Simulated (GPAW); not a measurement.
Consider zinc-blende (ZnSe)1-x(BeSe)x, x = 0.75.

```xyz
16
Lattice="0.0000 5.2713 5.2713 5.2713 0.0000 5.2713 5.2713 5.2713 0.0000" Properties=species:S:1:pos:R:3 pbc="T T T"
Be    5.2767   10.5406    5.2765
Se    1.3865    1.2496    1.2505
Be    7.9023    7.9013   10.5320
Se    3.9520    3.9461    1.3126
Be    7.9050   10.5402    7.9066
Se    4.0274    1.2387    3.8829
Be    5.2690    7.9042    7.9063
Se    6.5829    3.9535    3.9530
Zn    0.0078    2.6286    2.6359
Se    1.3299    4.1031    3.9599
Be    2.6448    5.2718    2.6353
Se    3.8919    6.5232    4.0175
Zn    7.9146    7.8781    5.2688
Se    3.9523    4.1010    6.5866
Be    5.2709    5.2784    5.2768
Se    6.5255    6.5187    6.6619
```

Absorber: atom 2, with 3 Be at 2.24 Å and 1 Zn at 2.39 Å (distorted tetrahedral). Method: GPAW, PBE, excited-electron core hole (neutral cell), 16-atom cell with 7.5 Å between holes, 4×4×4 k points, dipole transitions, Gaussian full width 2.33 eV up to 4 eV, rising linearly to 3.5 eV at 25 eV.

Q: Predict the near-edge structure at the Se K edge.

Main maxima up to 26 eV above the zero (height): 4.0 eV (1.62). A K edge sees empty p states on the absorber. 

The Se K spectrum (energy from the bottom of the conduction band, which holds the excited electron; intensity scaled to a mean of 1 over the first 20 eV):

| E (eV) | isotropic | ε ∥ x | ε ∥ y |
| --- | --- | --- | --- |
| -2.0 | 0.00 | 0.00 | 0.00 |
| -1.4 | 0.01 | 0.01 | 0.01 |
| -0.8 | 0.04 | 0.05 | 0.04 |
| -0.2 | 0.14 | 0.14 | 0.13 |
| 0.4 | 0.32 | 0.32 | 0.31 |
| 1.0 | 0.60 | 0.60 | 0.59 |
| 1.6 | 0.90 | 0.91 | 0.90 |
| 2.2 | 1.18 | 1.18 | 1.18 |
| 2.8 | 1.40 | 1.40 | 1.40 |
| 3.4 | 1.57 | 1.56 | 1.56 |
| 4.0 | 1.62 | 1.61 | 1.62 |
| 4.6 | 1.55 | 1.54 | 1.56 |
| 5.2 | 1.44 | 1.43 | 1.46 |
| 5.8 | 1.39 | 1.38 | 1.41 |
| 6.4 | 1.39 | 1.38 | 1.41 |
| 7.0 | 1.36 | 1.35 | 1.37 |
| 7.6 | 1.28 | 1.29 | 1.28 |
| 8.2 | 1.20 | 1.21 | 1.18 |
| 8.8 | 1.13 | 1.14 | 1.10 |
| 9.4 | 1.06 | 1.08 | 1.03 |
| 10.0 | 0.98 | 1.00 | 0.96 |
| 10.6 | 0.91 | 0.92 | 0.90 |
| 11.2 | 0.87 | 0.87 | 0.87 |
| 11.8 | 0.85 | 0.85 | 0.87 |
| 12.4 | 0.84 | 0.83 | 0.85 |
| 13.0 | 0.82 | 0.81 | 0.83 |
| 13.6 | 0.79 | 0.79 | 0.80 |
| 14.2 | 0.77 | 0.76 | 0.77 |
| 14.8 | 0.75 | 0.74 | 0.75 |
| 15.4 | 0.73 | 0.73 | 0.74 |
| 16.0 | 0.73 | 0.73 | 0.73 |
| 16.6 | 0.73 | 0.73 | 0.73 |
| 17.2 | 0.75 | 0.75 | 0.74 |
| 17.8 | 0.76 | 0.76 | 0.76 |
| 18.4 | 0.77 | 0.78 | 0.78 |
| 19.0 | 0.78 | 0.78 | 0.78 |
| 19.6 | 0.78 | 0.78 | 0.78 |
| 20.2 | 0.76 | 0.77 | 0.76 |
| 20.8 | 0.75 | 0.76 | 0.75 |
| 21.4 | 0.75 | 0.76 | 0.74 |
| 22.0 | 0.75 | 0.76 | 0.74 |
| 22.6 | 0.76 | 0.77 | 0.76 |
| 23.2 | 0.77 | 0.78 | 0.77 |
| 23.8 | 0.78 | 0.78 | 0.79 |
| 24.4 | 0.78 | 0.78 | 0.79 |
| 25.0 | 0.78 | 0.78 | 0.79 |
| 25.6 | 0.78 | 0.77 | 0.79 |
| 26.2 | 0.77 | 0.77 | 0.78 |
| 26.8 | 0.78 | 0.77 | 0.78 |

The script folds with a Gaussian, whereas the core hole's own line is a Lorentzian, so the onset is too steep and the first peak too high. Lifetime broadening is put in by hand, and intensities beyond about 20 eV depend on it and on the partial waves; weight that the partial waves miss at high energy is lost.

Wall times in the study that this comes from, which may hold more runs than are used here (GPAW, PBE, Be3ZnSe4, 16 atoms, k-mesh 3×3×3, cutoff 400 eV), all on 4 MPI ranks of Arm Neoverse V2, shared host:

| run | spectrum's k-mesh | empty bands | core hole | wall time |
| --- | --- | --- | --- | --- |
| SCF | – | – | – | 36 s |
| core-level spectrum | 4×4×4 | 151 | XCH | 3.5 min |

[Banner, clock and machine lines of the logs are left out without a mark of their own.]

[Logs are printed without paths, hosts, clocks, repeated set-up lines and the standing remarks that a program may print on its own settings, such as how far it seeks lower states.]

[Hosts, paths, dates, database ids (printed as entryN), source tags and the programs' standing remarks are cut or masked in the printed files.]

[Lists of maxima count a maximum above −3 eV only where it reaches 4 % of the highest in the window and stands out from its surroundings by 2 % of it (1.5 % where it reaches 55 %); shoulders and weaker maxima are passed over, and of the rest the first, up to two pre-edge ones and the few strongest are named.]
